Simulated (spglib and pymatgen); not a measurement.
```yaml
crystal:
  lattice:
    - [3.72701, 0.00000, 0.00000]
    - [0.00000, 3.72701, 0.00000]
    - [0.00000, 0.00000, 3.72701]
  atoms:
    - { symbol: Zn, position: [0.00000, 0.00000, 0.00000] }
    - { symbol: Ni, position: [0.00000, 0.50000, 0.50000] }
    - { symbol: Ni, position: [0.50000, 0.00000, 0.50000] }
    - { symbol: Ni, position: [0.50000, 0.50000, 0.00000] }
    - { symbol: N, position: [0.50000, 0.50000, 0.50000] }
```

**Question.** Give the reciprocal lattice vectors (with 2π) and the volume of the Brillouin zone.

**Answer.** rows in 1/Å:
```
1.6859  0.0000  0.0000
0.0000  1.6859  0.0000
0.0000  0.0000  1.6859
```

Zone volume 4.791 Å⁻³.

**Question.** How many irreducible k-points remain of a Γ-centred 9×9×9 mesh, with time reversal?

**Answer.** 35 of 729.

**Question.** Give a standard band path and its points in this reciprocal basis.

**Answer.** This is not unique; one that fits is the path of Hinuma et al. (seekpath, lattice type cP2): Γ–X, X–M, M–Γ, Γ–R, R–X, R–M.

```json
[
 {"point": "Γ", "k1": "0.0000", "k2": "0.0000", "k3": "0.0000"},
 {"point": "X", "k1": "0.0000", "k2": "0.5000", "k3": "0.0000"},
 {"point": "M", "k1": "0.5000", "k2": "0.5000", "k3": "0.0000"},
 {"point": "R", "k1": "0.5000", "k2": "0.5000", "k3": "0.5000"}
]
```

The structure is the DFT-relaxed one (GGA, GGA+U or r2SCAN) of Materials Project entry mp-1069270. Analysis: spglib and pymatgen, 0.01 Å.
